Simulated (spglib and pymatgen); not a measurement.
**KMnAs in P4/nmm**

Space group P4/nmm, origin choice 1 (No. 129); a = b = 4.3719 Å, c = 7.9746 Å, α = β = γ = 90.00°

```csv
atom,site,symmetry,x,y,z
K,2c,4mm,0.0000,0.5000,0.3471
Mn,2a,-4m2,0.0000,0.0000,0.0000
As,2c,4mm,0.5000,0.0000,0.1707
```

**Question.** Describe the stacking of atomic layers parallel to (110) and the surface mesh of an ideal cut.

**Answer.** Surface mesh 6.183 Å × 7.975 Å, angle 90.0°, area 49.31 Å². The stacking repeats (up to a lateral shift) every 3.091 Å. Layers (atoms within 0.1 Å grouped), per mesh:

```csv
layer,height (Å),atoms,gap to next (Å)
1,0.00,As2 K2,1.55
2,1.55,Mn2,1.55
```

Coordinates from mp-21847 of the Materials Project (computed, not measured). By spglib and pymatgen, symprec 0.01 Å.
